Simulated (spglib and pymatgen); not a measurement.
K$_{2}$SnCl$_{6}$: cubic, a = 10.0227 Å, b = 10.0227 Å, c = 10.0227 Å, α = 90.00°, β = 90.00°, γ = 90.00°.

**Question.** Compute d for (201) and (-2 1 1) and their interplanar angle.

**Answer.** d(201) = 4.482 Å, d(-2 1 1) = 4.092 Å, angle between normals 123.2°; both lie in the zone [-1 -4 2].

**Question.** Compute d for (212) and (3 2 -1) and their interplanar angle.

**Answer.** d(212) = 3.341 Å, d(3 2 -1) = 2.679 Å, angle between normals 57.7°; both lie in the zone [-5 8 1].

**Question.** Give the spacings of the planes (311) and (332) and the angle between them.

**Answer.** d(311) = 3.022 Å, d(332) = 2.137 Å, angle between normals 25.8°; both lie in the zone [-1 -3 6].

Structure: Materials Project mp-23499, relaxed with DFT. Worked out with spglib and pymatgen to 0.01 Å.
